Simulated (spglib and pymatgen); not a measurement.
# Gd3Pd2: a form to analyse

Input:

```
CELL_PARAMETERS angstrom
      7.80571     0.00000     0.00000
      0.00000     7.80571     0.00000
      0.00000     0.00000     4.02180
ATOMIC_POSITIONS crystal
  Gd 0.66481 0.83519 0.50000
  Gd 0.33519 0.16481 0.50000
  Gd 0.16481 0.66481 0.50000
  Gd 0.83519 0.33519 0.50000
  Gd 0.50000 0.50000 0.00000
  Gd 0.00000 0.00000 0.00000
  Pd 0.63176 0.13176 0.00000
  Pd 0.36824 0.86824 0.00000
  Pd 0.86824 0.63176 0.00000
  Pd 0.13176 0.36824 0.00000
```

Problem. Find the space group, the conventional cell and the occupied Wyckoff positions.

Solution. Tetragonal, point group 4/mmm, Pearson symbol tP10; the primitive cell holds 10 atoms. Sites, in one of the equivalent choices of origin:

Space group P4/mbm (No. 127); a = b = 7.8057 Å, c = 4.0218 Å, α = β = γ = 90.00°

| atom | site | symmetry | x | y | z |
|---|---|---|---|---|---|
| Gd | 4h | m.2m | 0.3352 | 0.1648 | 0.5000 |
| Gd | 2a | 4/m.. | 0.0000 | 0.0000 | 0.0000 |
| Pd | 4g | m.2m | 0.1318 | 0.3682 | 0.0000 |

Coordinates from mp-22077 of the Materials Project (computed, not measured). Analysis: spglib and pymatgen, 0.01 Å.
